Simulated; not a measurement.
Output of an unnamed-code run (abridged):

```
WARN output.stress: scf.convergence.dr2_threshold = 1e-7 eV (the SCF's general default) is looser than the 6e-10 eV advised for a printed stress (1e-10 eV for …
WARN output.stress: scf.exx.energy_threshold = 1e-6 eV is looser than the 6e-8 eV advised for a stress under a hybrid functional (1e-8 eV for each atom of the …
WARN dft: RAYON_NUM_THREADS=1 ignored (pool sized by the plan → 1); use --threads N
Pseudopotentials: kind: paw
Pseudopotential: Zn, paw, valence charge 12
Pseudopotential: F, paw, valence charge 7
Crystal: 6 atoms, lattice volume = 64.244 Å³
Basis set: ecut = 420.4159175005146 eV, 1235 PW (Γ), exchange–correlation on 64×64×48 points (8 copies of the dense FFT grid, shifted against one another)
Bands: 32, of which v1, the nominal top of the filled ones, is band 26 counted from 1 (25 counted from 0)
Symmetry: 16 space group operations
Space group: P42/mnm (ITA 136), of the structure as read, at distance tolerance 4.0e-5 Å
k-points: 24 of 96
PAW frozen core: Zn, regenerated for the run's functional, and the local potential with it
PAW frozen core: F, regenerated for the run's functional, and the local potential with it
Initial density: superposition of atomic densities (chi_scale 0.1, normalization cell, long waves kept (reshape's long-wave potential 0.02 eV rms))
Initial wavefunctions: pseudopotential atomic-orbital guess
Eigensolver: davidson
Functional: x = pbe(κ = 0.804, μ = 0.2195149727645171), c = pbe(β = 0.06672455060314922), warm-up for x = pbe(κ = 0.804, μ = 0.2195149727645171) + 0.25 (exact − pbe) at short range (hse, ω = 0.20786987370883472 Å⁻¹), c = pbe(β = [...]
   [... inner SCF lines left out ...]
SCF 1 stopped early in 5 iterations: F = -9873.797042 eV  dr2 = 6.16e-4
Functional: x = pbe(κ = 0.804, μ = 0.2195149727645171) + 0.25 (exact − pbe) at short range (hse, ω = 0.20786987370883472 Å⁻¹), c = pbe(β = 0.06672455060314922); HSE06 as pw.x's `hse` composes it (authors' and Libxc's form: `xc: wpbeh`)
Exchange kernel: α = 0.2500, screened, ω = 0.2079 Å⁻¹, Wigner–Seitz truncation, v(0) = 1043.0895 eV·Å³, q-mesh 4×4×6, nearest image of the exchange supercell L = 18.33 Å, pair-density grid 30×30×20, without the augmentation charges, whose exchange [...]
SCF 2 stopped early in 8 iterations: F = -9873.663180 eV  dr2 = 4.46e-6
hybrid outer 1: dexx = +2.768e-2 eV, tail = 1.65e-4 eV
Exchange kernel: α = 0.2500, screened, ω = 0.2079 Å⁻¹, Wigner–Seitz truncation, v(0) = 1043.0895 eV·Å³, q-mesh 4×4×6, nearest image of the exchange supercell L = 18.33 Å, pair-density grid 30×30×20, without the augmentation charges, whose exchange [...]
SCF 3 converged in 5 iterations: F = -9873.662054 eV  dr2 = 2.79e-9
hybrid outer 2: dexx = +1.511e-6 eV, tail = 6.30e-8 eV, Δε = 5.24e-3 eV (about 1.50e-4 eV left of the loop's levels), ΔF = 1.64e-3 eV/Å (tail 6.44e-4)
hybrid SCF converged: 2 outer / 13 inner (+5 warm-up), last move |dexx| = 1.51e-6 eV, tail = 6.30e-8 eV
Stability not checked (fock_operator)
Free energy (F): -9873.662054 eV
Frozen-core exchange: fock
Harris-Foulkes:  -9873.662054 eV  (|F-HF|=2.59e-9)
Internal energy: -9873.662054 eV  (E = F + TS)
E sigma→0 (E₀):  -9873.662054 eV
Fermi energy:    6.203690 eV
--- Per-component energies (eV) ---
  E_band       = -178.790686
  E_kinetic    = 1091.806387
  E_local      = -6091.642068  (includes V_loc(G=0)·N_el)
  E_nonlocal   = 2018.387187
  E_hartree    = 2297.868699
  E_xc         = -370.151978
  E_vxc        = -393.090103  (∫ρ·V_xc dr)
  E_exx        = -191.618760  (= α·E_x^exact, valence–valence)
  E_paw        = -4537.168996  (= ΣΔE_a)
  E_vpaw       = -1016.756648  (= ΣTr[D̂ρ^β])
  E_aug_tail   = 0.002548  (compensation charges beyond the density's cutoff)
  E_ewald      = -4092.305621
  E_core_change = 1.160548  (= ΣΔE_core)
  E_smearing   = -0.000000  (= −TS)
  E_closure    = -0.000000  (closes the sum)
  Σ components = -9873.662054   (vs F -9873.662054, Δ=0.00e0)
--- Forces (eV/Å), atoms counted from 1 ---
  atom   1  Zn     0.00000000     0.00000000     0.00000000
  atom   2  Zn     0.00000000    -0.00000000     0.00000000
  atom   3  F      0.07382019     0.07382019     0.00000000
  atom   4  F     -0.07382019    -0.07382019     0.00000000
  atom   5  F     -0.07382019     0.07382019     0.00000000
  atom   6  F      0.07382019    -0.07382019     0.00000000
  max |Σ_I F_I| component: 2.78e-17 eV/Å
--- Stress (GPa, compression-positive) ---
       12.547512       0.000000       0.000000
        0.000000      12.547512       0.000000
        0.000000       0.000000      14.491510
  P = ⅓ Tr σ = 13.1955 GPa (131.955 kbar)
  The stress holds the Pulay correction. Without it, at fixed plane waves, as pw.x and ABINIT print it: P = 12.7321 GPa
--- Band table (eV; the first three rows and the last of 24) ---
  k-point 0: bands = ["-20.9294", "-19.9719", "-19.9719", "-19.9215", "-3.9261", "-3.3208", "-2.4855", "-2.4855", "-2.3930", "-0.8294", "-0.7749", "-0.7749", "-0.7451", "-0.6998", "-0.6998", "-0.6189", "-0.6060", "-0.0916", "0.7944", "0.9474", [...]
  k-point 1: bands = ["-20.8180", "-19.9570", "-19.9570", "-19.9368", "-3.6810", "-3.2145", "-2.4980", "-2.4980", "-2.2127", "-1.4195", "-0.9902", "-0.8998", "-0.8998", "-0.7469", "-0.6376", "-0.4925", "-0.4925", "0.3178", "0.5024", "0.9196", [...]
  k-point 2: bands = ["-20.5393", "-20.0207", "-19.9270", "-19.9270", "-3.1128", "-2.9997", "-2.3434", "-2.3434", "-2.2119", "-1.7378", "-1.5913", "-1.2933", "-1.2933", "-0.8320", "-0.6627", "-0.2311", "-0.2280", "-0.2280", "0.8643", "1.0020", [...]
  k-point 23: bands = ["-20.1740", "-20.1740", "-19.9593", "-19.9593", "-3.0830", "-3.0830", "-2.4695", "-2.4695", "-2.2811", "-2.2811", "-1.8472", "-1.8472", "-0.9664", "-0.9664", "-0.5526", "-0.5526", "-0.0340", "-0.0340", "1.1937", "1.1937", [...]
```

The structure:

```xyz
6
Lattice="4.5858 0.0000 0.0000 0.0000 4.5858 0.0000 0.0000 0.0000 3.0549" Properties=species:S:1:pos:R:3 pbc="T T T"
Zn     2.2929     2.2929     1.5274
Zn     0.0000     0.0000     0.0000
F      3.1957     3.1957     0.0000
F      1.3902     1.3902     0.0000
F      3.6831     0.9028     1.5274
F      0.9028     3.6831     1.5274
```

Question: Reconstruct the input of this run.

Answer: Other spellings and defaults could give the same log, and not every line can be read from it. The input that was run (DFT, HSE06, plane waves, PAW files made with PBE):

Input for the unnamed code:
```yaml
# ZnF2
crystal:
  lattice:
    - [4.585837, 0.000000, 0.000000]
    - [0.000000, 4.585837, 0.000000]
    - [0.000000, 0.000000, 3.054881]
  atoms:
    - { symbol: Zn, position: [0.500000, 0.500000, 0.500000] }
    - { symbol: Zn, position: [0.000000, 0.000000, 0.000000] }
    - { symbol: F, position: [0.696860, 0.696860, 0.000000] }
    - { symbol: F, position: [0.303140, 0.303140, 0.000000] }
    - { symbol: F, position: [0.803140, 0.196860, 0.500000] }
    - { symbol: F, position: [0.196860, 0.803140, 0.500000] }
basis:
  ecutwfc: 30.9 Ry
kpoints:
  mp_grid: { grid: [4, 4, 6] }
hamiltonian:
  xc: hse06
  pseudopotentials: { paw: { folder: ./paw }, kind: paw }
scf:
  occupations: { method: fermi_dirac, width: 0.0007 Ry }
output:
  forces: true
  eigenvalues: true
  stress: true
```

The starting cell comes from a database of computed structures (which also holds hypothetical and non-ambient phases and stackings), without a prior relaxation at this level. Its lattice was rescaled by a random factor within 2.5 % of one. With a pressure of about 13 GPa the cell is away from its equilibrium volume at this level. The unnamed code's pressure includes its estimate of the finite-basis (Pulay) stress.

The unnamed code is a first-principles code.
